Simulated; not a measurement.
## What NaNbSe3 (built on the sites of a database entry of NaNbO3) distorts into

Which phase does NaNbSe3 (built on the sites of a database entry of NaNbO3) fall into along its unstable mode, and how much energy does it gain?

Main program and level: unnamed code; DFT PBEsol, scalar-relativistic, plane waves, PAW.

Most raw output is cut from this account.

The structure was built from a prototype and need not be the compound's stable phase.

### 1. Set-up

The structure is cubic, space group Pm-3m (No. 221). Conventional cell: a = 5.032 Å, b = 5.032 Å, c = 5.032 Å, α = 90.00°, β = 90.00°, γ = 90.00°. Nearest to Na lie 12 Se at 3.56 Å. Nearest to Nb lie 6 Se at 2.52 Å. Se has 2 Nb at 2.52 Å and 4 Na at 3.56 Å nearest. Farther neighbours and most contacts between anions are not listed.

Coordinates:

```cif
data_structure
_symmetry_space_group_name_H-M 'P 1'
_symmetry_Int_Tables_number 1
_cell_length_a 5.0316
_cell_length_b 5.0316
_cell_length_c 5.0316
_cell_angle_alpha 90.000
_cell_angle_beta 90.000
_cell_angle_gamma 90.000
_cell_volume 127.38
loop_
_atom_site_label
_atom_site_type_symbol
_atom_site_fract_x
_atom_site_fract_y
_atom_site_fract_z
_atom_site_occupancy
Na1 Na 0.00000 0.00000 0.00000 1
Nb2 Nb 0.50000 0.50000 0.50000 1
Se3 Se 0.50000 0.50000 0.00000 1
Se4 Se 0.00000 0.50000 0.50000 1
Se5 Se 0.50000 0.00000 0.50000 1
```

### 2. Phonons on a q mesh

The cell comes from relaxations at this level that are not shown. Stability and thermal properties need the whole zone. Linear response on a 2×2×2 q mesh gives force constants as far as a supercell of that size would.

input.yaml reads:

```yaml
crystal:
  lattice:
    - [5.0315559458, 0.0, 0.0]
    - [0.0, 5.0315559458, 0.0]
    - [0.0, 0.0, 5.0315559458]
  atoms:
    - { symbol: Na, position: [0.0, 0.0, 0.0] }
    - { symbol: Nb, position: [0.5, 0.5, 0.5] }
    - { symbol: Se, position: [0.5, 0.5, 0.0] }
    - { symbol: Se, position: [0.0, 0.5, 0.5] }
    - { symbol: Se, position: [0.5, 0.0, 0.5] }
kpoints:
  mp_grid: { grid: [8, 8, 8] }
hamiltonian:
  xc: pbesol
scf:
  occupations: { method: methfessel_paxton, width: 0.2 }
output:
  eigenvalues: true
phonons:
  method: dfpt
  qmesh: [2, 2, 2]
  temperatures: { t_max: 1000, t_step: 50 }
  qpath:
    path:
      - [[0.0, 0.0, 0.0], [0.0, 0.5, 0.0], [0.5, 0.5, 0.0], [0.0, 0.0, 0.0], [0.5, 0.5, 0.5], [0.0, 0.5, 0.0]]
      - [[0.5, 0.5, 0.5], [0.5, 0.5, 0.0]]
    npoints: 10
```

Command:

```console
$ dft run input.yaml --threads 8 --pin off --max-ram 14336MiB --backend cpu --events-out ev --progress --plain --runs-dir out
```

The job ended after 6.2 min (8 threads of Arm Neoverse N1, shared host; peak memory 2 GiB).

This step gave:

```yaml
volume_per_atom: 25.48 Å³
gap_on_the_k_mesh: 0 eV
sum_rule_residual_before_enforcement: 4.18e-5 eV/Å²
lowest_frequency_on_the_path: -140.7 cm⁻¹
point_group: m-3m
highest_frequency_on_the_path_or_at_a_solved_wavevector: 288.2 cm⁻¹
highest_optical_mode_at_the_zone_centre_no_lo_to_term: 232.8 cm⁻¹
lowest_optical_zone_centre_mode: -41.73 cm⁻¹
lowest_mode_on_the_q_mesh_acoustic_modes_at_gamma_apart: -140.7 cm⁻¹
```

Frequencies (cm⁻¹) solved at each irreducible wavevector; negative means imaginary. Frequencies by wavevector, by row:

```csv
q in reciprocal lattice units,star,mode 1,mode 2,mode 3,mode 4,mode 13,mode 14,mode 15
0 0 0,1,-41.7,-41.7,-41.7,0,232.8,232.8,232.8
0 0 -0.5,3,-36.9,-36.9,-31.2,-31.2,229.3,229.3,247.4
0 -0.5 -0.5,3,-58.5,-53.2,-35.9,-35.9,185.6,226.1,268.3
-0.5 -0.5 -0.5,1,-140.7,-140.7,-58.4,-58.4,183.2,183.2,286.1
```

Interpolated from a 2×2×2 q mesh. The phonon branches at the labelled points (cm⁻¹):

```csv
point,branch 1,branch 2,branch 3,branch 4,branch 12,branch 13,branch 14,branch 15
Γ,-42,-42,-42,0,56,233,233,233
halfway,-40,-40,-32,-12,133,231,231,240
X,-37,-37,-31,-31,185,229,229,247
halfway,-43,-38,-36,-35,174,185,228,267
M,-58,-53,-36,-36,186,186,226,268
halfway,-39,-38,-36,-26,135,200,230,260
Γ,-42,-42,-42,0,56,233,233,233
halfway,-40,-38,-38,-25,136,191,191,279
R,-141,-141,-58,-58,183,183,183,286
halfway,-43,-39,-37,-34,156,182,185,285
X,-37,-37,-31,-31,185,229,229,247
jump to R,-141,-141,-58,-58,183,183,183,286
halfway,-94,-58,-34,-34,162,184,184,287
M,-58,-53,-36,-36,186,186,226,268
```

Symmetry leaves 4 wavevectors to solve. The lowest mode among them, the acoustic zeros apart, lies at q = (-0.5, -0.5, -0.5) and is imaginary, 140.7i cm⁻¹, so the energy falls along it.

### 3. The mode frozen in, largest atomic shift 0 Å

The mode followed lies at q = (-0.5, -0.5, -0.5) with frequency 140.7i cm⁻¹ and is 2-fold degenerate, the softest among the wavevectors solved. At small amplitude the distorted cell has space group no. 69 by a symmetry search on the positions. The undistorted cell that holds it gives the zero of energy on the same k mesh.

System of this step: NaNbSe3 (built on the sites of a database entry of NaNbO3). Symmetry: Pm-3m, No. 221, cubic system. Conventional cell: a = 5.032 Å, b = 5.032 Å, c = 5.032 Å, α = 90.00°, β = 90.00°, γ = 90.00°. Nearest to Na lie 12 Se at 3.56 Å. Nearest to Nb lie 6 Se at 2.52 Å. Se has 2 Nb at 2.52 Å and 4 Na at 3.56 Å nearest. Farther neighbours and most contacts between anions are not listed.

input.yaml reads:

```yaml
crystal:
  lattice:
    - [5.0315559458, 5.0315559458, 0.0]
    - [5.0315559458, 0.0, 5.0315559458]
    - [5.0315559458, 0.0, -5.0315559458]
  atoms:
    - { symbol: Na, position: [0.0, 0.0, 0.0] }
    - { symbol: Na, position: [0.0, 0.5, 0.5] }
    - { symbol: Nb, position: [0.5, 0.25, 0.75] }
    - { symbol: Nb, position: [0.5, 0.75, 0.25] }
    - { symbol: Se, position: [0.5, 0.0, 0.0] }
    - { symbol: Se, position: [0.5, 0.5, 0.5] }
    - { symbol: Se, position: [0.5, 0.0, 0.5] }
    - { symbol: Se, position: [0.5, 0.5, 0.0] }
    - { symbol: Se, position: [0.0, 0.5, 0.0] }
    - { symbol: Se, position: [0.0, 0.0, 0.5] }
kpoints:
  mp_grid: { grid: [8, 8, 8] }
hamiltonian:
  xc: pbesol
scf:
  occupations: { method: methfessel_paxton, width: 0.2 }
output:
  forces: true
  stress: true
  eigenvalues: true
```

Run time: 7.1 s. Hardware: 8 threads; peak memory 1.4 GiB; 53 s of CPU time.

This step gave:

```yaml
pressure: -0.08098 GPa
energy_from_the_undistorted_cell: 0 meV/atom
```

The run ends at a pressure of -0.08 GPa.

### 4. The mode frozen in, largest atomic shift 0.04 Å

The atoms are moved along the unstable eigenvector, the largest shift by 0.04 Å, with the cell fixed.

input.yaml reads:

```yaml
crystal:
  lattice:
    - [5.0315559458, 5.0315559458, 0.0]
    - [5.0315559458, 0.0, 5.0315559458]
    - [5.0315559458, 0.0, -5.0315559458]
  atoms:
    - { symbol: Na, position: [0.0, 0.0, 0.0] }
    - { symbol: Na, position: [0.0, 0.5, 0.5] }
    - { symbol: Nb, position: [0.5, 0.25, 0.75] }
    - { symbol: Nb, position: [0.5, 0.75, 0.25] }
    - { symbol: Se, position: [0.5, 0.0035094637, -0.0035094637] }
    - { symbol: Se, position: [0.5, 0.4964905363, 0.5035094637] }
    - { symbol: Se, position: [0.5, -0.0039749136, 0.4960250864] }
    - { symbol: Se, position: [0.5, 0.5039749136, 0.0039749136] }
    - { symbol: Se, position: [0.0009308998, 0.4995345501, -0.0004654499] }
    - { symbol: Se, position: [-0.0009308998, 0.0004654499, 0.5004654499] }
kpoints:
  mp_grid: { grid: [8, 8, 8] }
hamiltonian:
  xc: pbesol
scf:
  occupations: { method: methfessel_paxton, width: 0.2 }
output:
  forces: true
  stress: true
  eigenvalues: true
```

Run time: 23 s. Hardware: 8 threads; peak memory 2 GiB.

Numbers from this step:

```yaml
pressure: 0.01360 GPa
energy_from_the_undistorted_cell: -0.776 meV/atom
```

The energy, extrapolated to zero smearing, is -0.78 meV/atom against the undistorted cell.

The run ends at a pressure of 0.01 GPa, with forces up to 0.017 eV/Å.

### 5. Energy along the mode, all amplitudes (two of the runs are shown above)

An imaginary frequency means negative curvature, so the energy should fall and then rise again as anharmonic terms take over.

Numbers from this step:

| Item | Value |
| --- | --- |
| depth at the lowest point sampled | 0.776 meV/atom |
| largest atomic shift at that point | 0.04 Å |

Energy from the parent against largest atomic shift:

```
largest atomic shift (Å)  energy from the parent (meV/atom)
                  0.0000                                  0
                  0.0400                             -0.776
                  0.0800                              0.252
                  0.1400                               14.3
```

Displacement at unit largest shift by atom:

```
atom  x (Å)  y (Å)  z (Å)  size
 Na1   0.00   0.00   0.00  0.00
 Na2   0.00   0.00   0.00  0.00
 Nb3   0.00   0.00   0.00  0.00
 Nb4   0.00   0.00   0.00  0.00
 Se5   0.00   0.00   0.88  0.88
 Se6   0.00   0.00  -0.88  0.88
 Se7  -1.00   0.00   0.00  1.00
 Se8   1.00   0.00   0.00  1.00
 Se9   0.00   0.12   0.00  0.12
Se10   0.00  -0.12   0.00  0.12
```

The lowest of the steps tried is at 0.04 Å, 0.776 meV/atom below the parent; the bottom of the well need not coincide with a step.

### 6. Relaxation from the frozen mode

Starting from the lowest point found, all atoms and the cell are let go, so that strain and other modes of the same symmetry can join in.

input.yaml: that of step 4 with these lines changed.

```diff
@@ -26 +26,6 @@
   eigenvalues: true
+relax:
+  adjacent_minimum: "off"
+  f_tol: 0.002
+  max_steps: 120
+  cell: { stress_tol: 0.03 }
```

The job ended after 3.4 min (8 threads; peak memory 2.1 GiB; 27 min of CPU time).

The steps of the relaxation:

```
step  energy less that of the first step (eV)  largest force component (eV/Å)  pressure (GPa)  volume (Å³)
   1                                   0.0000                          0.0175            0.01       254.76
   2                                  -0.0001                          0.0142            0.00       254.86
   3                                  -0.0002                          0.0047            0.01       254.89
   4                                  -0.0002                          0.0075           -0.01       254.96
   5                                  -0.0002                          0.0036           -0.01       254.95
   6                                  -0.0002                          0.0043           -0.01       254.95
   7                                  -0.0003                          0.0001            0.00       254.93
  8*                                  -0.0003                          0.0001            0.00       254.93
```

Relaxation steps marked * repeat the geometry before them on a plane-wave basis chosen anew for their cell, so energy and pressure can jump there.

The run keeps the 8 symmetry operations that it works with, so distortions that break them were not tested.

```csv
cell as run,before,after,change
a (Å),7.116,7.116,+0.0 %
b (Å),7.116,7.120,+0.1 %
c (Å),7.116,7.120,+0.1 %
β (°),60.00,59.98,-0.0 %
γ (°),60.00,59.98,-0.0 %
volume (Å³/atom),25.48,25.49,+0.1 %
```

The relaxed structure:

```
Na Nb Se
1.0
     5.03428    5.02919    0.00000
     5.03428    0.00000    5.03446
     5.03428    0.00000   -5.03446
Na Nb Se
2 2 6
Direct
  0.00000 0.00000 0.00000
  0.00000 0.50000 0.50000
  0.50000 0.25000 0.75000
  0.50000 0.75000 0.25000
  0.50000 0.00434 0.99566
  0.50000 0.49566 0.50434
  0.50000 0.99570 0.49570
  0.50000 0.50430 0.00430
  0.99993 0.50004 0.00004
  0.00007 0.99996 0.49996
```

Numbers from this step:

```
pressure        : -1.96e-4 GPa
volume per atom : 25.49 Å³
```

The distorted start has space group Fmmm; the relaxation ends in I4/mcm.

### 7. Outcome

- unstable mode of the parent: q = (-0.5, -0.5, -0.5), 141i cm⁻¹
- depth at the lowest point sampled: 0.776 meV/atom
- largest atomic shift at that point: 0.04 Å
- space group reached (within 0.01 Å): I4/mcm
- energy gained over the parent (first relaxation, on the mesh of the frozen mode): 0.883 meV/atom
- volume per atom, phase reached: 25.5 Å³

In words: Along this mode the structure falls into I4/mcm, 0.883 meV/atom below the parent. At the parent's cell the well is 0.776 meV/atom deep on the steps tried, with its lowest point at a shift of 0.04 Å. Relaxing atoms and cell changes the gain by +0.11 meV/atom against the lowest step (energies at zero smearing). The modes of the phase reached were not computed on this path. How so shallow a well moves with the k mesh was not tested. Of the 4 patterns followed to their end from this parent, this one ends 112 meV/atom above the lowest, P4/mbm. Each path keeps the symmetry of its pattern, so a lower phase may lie along a pattern not tried. With no gap, or one that is small against the smearing, the frequencies hang on the k mesh and the smearing, most of all near Kohn anomalies. A phonon run warned that its eigensolver left some bands unconverged in a pass. The starting cell was built on a prototype and not taken from a measurement, so the phase need not exist.

[Logs are printed without paths, hosts, clocks, repeated set-up lines and the standing remarks that a program may print on its own settings, such as how far it seeks lower states.]

[Hosts, paths, dates, database ids (printed as entryN), source tags and the programs' standing remarks are cut or masked in the printed files.]
